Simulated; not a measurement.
The molecule GeS+, multiplicity 2 (lowest of 2S+1 = 2, 4 at CCSD(T)/def2-TZVPP on PBE0 minima; our sources give no spin for the ground state, which may be another). No spin–orbit coupling. Ge is treated without relativity.

The constants come from a fifth-degree fit in 1/R (seven points, main isotopes). In def2 and cc sets the state is the lowest found near the PBE0 minimum, followed along R.

Correlated levels freeze the inner cores; with def2 sets outer-core shells near the valence are correlated too.

Run with an electronic-structure code (Gaussian basis) for Hartree–Fock, density functionals and correlated methods. Each number belongs to the level named beside it.

```csv
level,r_e (Å),ω_e (cm⁻¹),ω_e x_e (cm⁻¹)
SVWN5/def2-TZVPP,2.164,454,1.3
r2SCAN/def2-TZVPP,2.169,457,1.4
PBE0/def2-TZVPP,2.167,463,1.3
CAM-B3LYP/def2-TZVPP,2.158,469,1.3
wB97X-V/def2-TZVPP,2.151,482,1.2
wB97M-V/def2-TZVPP,2.155,477,1.2
CCSD/def2-TZVPP,2.163,?,1.3
CCSD(T)/def2-TZVPP,?,?,1.4
```

### Question
Complete the blanks.

### Answer

- CCSD(T)/def2-TZVPP, r_e (Å): 2.172
- CCSD(T)/def2-TZVPP, ω_e (cm⁻¹): 459
- CCSD/def2-TZVPP, ω_e (cm⁻¹): 471

The program is a quantum-chemistry and plane-wave code.
